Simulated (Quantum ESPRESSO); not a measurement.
Field gradients of K₂NaBiCl₆ from a PBE PAW density (pw.x of a modified build of Quantum ESPRESSO, JTH datasets) with the all-electron reconstruction of Petrilli and co-workers, 30 Ha, k-mesh 4×4×4 through Γ:

```xyz
10
Lattice="0.0000 5.4488 5.4488 5.4488 0.0000 5.4488 5.4488 5.4488 0.0000" Properties=species:S:1:pos:R:3 pbc="T T T"
K      8.1732     8.1732     8.1732
K      2.7244     2.7244     2.7244
Na     5.4488     5.4488     5.4488
Bi     0.0000     0.0000     0.0000
Cl     2.7079     5.4488     5.4488
Cl     8.1896     5.4488     5.4488
Cl     5.4488     2.7079     5.4488
Cl     5.4488     8.1896     5.4488
Cl     5.4488     5.4488     2.7079
Cl     5.4488     5.4488     8.1896
```
The cell comes from the Materials Project (a computed structure). It is K2NaBiCl6 in Fm-3m; whether this form has been observed was not checked. Stability against distortions was not tested.

Vzz is the sum of three terms, each taken along its main axis: the smooth valence density, the ions (nucleus and frozen core) with the augmentation charges of all other spheres, and the all-electron minus smooth density in the atom's own sphere. The split hangs on the datasets.  Cores are frozen. Against all-electron runs on small test molecules, this scheme's |Vzz| missed by −3 to −9 % on Cl.

```tsv
site	smooth valence density	ions and other spheres	own sphere	Vzz (a.u.)
Cl (atoms 5, 6, 7, 8, 9, 10)	-0.094	0.162	___	___
```

Question: Some entries are withheld; supply them.

Answer: 
- Cl (atoms 5, 6, 7, 8, 9, 10), own sphere: 0.857
- Cl (atoms 5, 6, 7, 8, 9, 10), Vzz (a.u.): 0.925
